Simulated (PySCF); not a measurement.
Gas-phase reaction: 2 SiH3Cl = 2 SiH2Cl + H2

Computed with PySCF and rigid-rotor harmonic-oscillator thermochemistry at 1 bar. † marks an energy on the PBE0/def2-TZVP geometry and frequencies; other levels use their own. CCSD(T) freezes the core. 6-31G* has spherical d functions here. Open shells (unrestricted): SiH2Cl (multiplicity 2); the rest are closed-shell singlets. B3LYP is the form with VWN-RPA correlation. SiH2Cl: computed as isolated molecules; such fragments, hydroxides, amides, oligomers or adducts are transient or little studied in the gas. CCSD(T) isn't extrapolated to the basis-set limit; its ΔH°(298 K) is 326.6 kJ in def2-SVP and 331.0 kJ in def2-TZVPP. The harmonic model lacks anharmonicity and excited electronic states, which grow with temperature; levels with a mode under 35 cm⁻¹ are left out.

ΔH° and ΔS° at 298 K: B3LYP/6-31G* 310 kJ, 153 J/K; BLYP/def2-TZVP† 296 kJ, 153 J/K; CCSD(T)/def2-TZVPP† 331 kJ, 153 J/K.

Problem. With the heat capacities included, give log10 K (1 bar) at 500, 600, 1200, 1600, 1800 K from B3LYP/6-31G*, BLYP/def2-TZVP†, CCSD(T)/def2-TZVPP†.

Solution. 
```tsv
T (K)	B3LYP/6-31G*	BLYP/def2-TZVP†	CCSD(T)/def2-TZVPP†
500	-24.3	-22.8	-26.5
600	-18.8	-17.6	-20.6
1200	-5.1	-4.5	-6.1
1600	-1.8	-1.3	-2.5
1800	-0.7	-0.3	-1.3
```
